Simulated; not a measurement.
System: C₂HO₂ (charge 0, doublet). SMILES: [C](=O)C=O
Structure (B3LYP-D3(BJ)/def2-TZVP minimum search):
```xyz
5

C      0.4147     0.5016     0.0051
C      0.0786    -0.8456    -0.0088
O      0.6406     1.6312     0.0168
O     -1.1265    -1.1808    -0.0119
H      0.9280    -1.5394    -0.0163
```
Charge 0, spin multiplicity 2.

Wanted: enthalpy of formation at 298 K, in kcal/mol. Conventions: 6-31G* and kin with 6d, 5d where marked; non-relativistic; spin-orbit terms left out; LANL2DZ all-electron up to Ne; valence correlation only; UHF or UKS for open shells; 6-311+G** with 5d. Basis-set limits of correlation are two-point, X^-3; Hartree-Fock from the larger set. The bracket is a focal-point correction in the basis named. First-principles rows: single points at B3LYP-D3(BJ) geometries, with unscaled harmonic terms from B3LYP/6-31G* at its own minima, enthalpies of formation by atomisation with measured atoms. A UHF reference is markedly spin-contaminated in at least one set, which strains HF and MP2.

Coupled cluster is a level with limits of its own, used here on species with T1 under 0.025 (0.045 for open shells) and stable references: RI-MP2/CBS(aug-cc-pVTZ,aug-cc-pVQZ)+[CCSD(T)-MP2]/aug-cc-pVTZ.

Value to compare with, RI-MP2/CBS(aug-cc-pVTZ,aug-cc-pVQZ)+[CCSD(T)-MP2]/aug-cc-pVTZ: -13.0 kcal/mol.

```
level         program  enthalpy of formation at 298 K (kcal/mol)  difference
------------  -------  -----------------------------------------  ----------
HF/STO-3G     unnamed                                      211.2       224.2
HF/3-21G      unnamed                                      238.9       251.9
HF/LANL2DZ    unnamed                                      258.1       271.1
HF/6-31G*     unnamed                                      183.7       196.7
HF/6-311+G**  unnamed                                      184.2       197.2
```

Among the 5 habitual levels, HF/LANL2DZ lies farthest from RI-MP2/CBS(aug-cc-pVTZ,aug-cc-pVQZ)+[CCSD(T)-MP2]/aug-cc-pVTZ (271.1 kcal/mol); 5 of 5 lie above it, and their mean absolute difference is 228.2 kcal/mol, the median 224.2. One case shows no general order.

The sets are all those run for this method; runs whose electronic state is in doubt are left out.
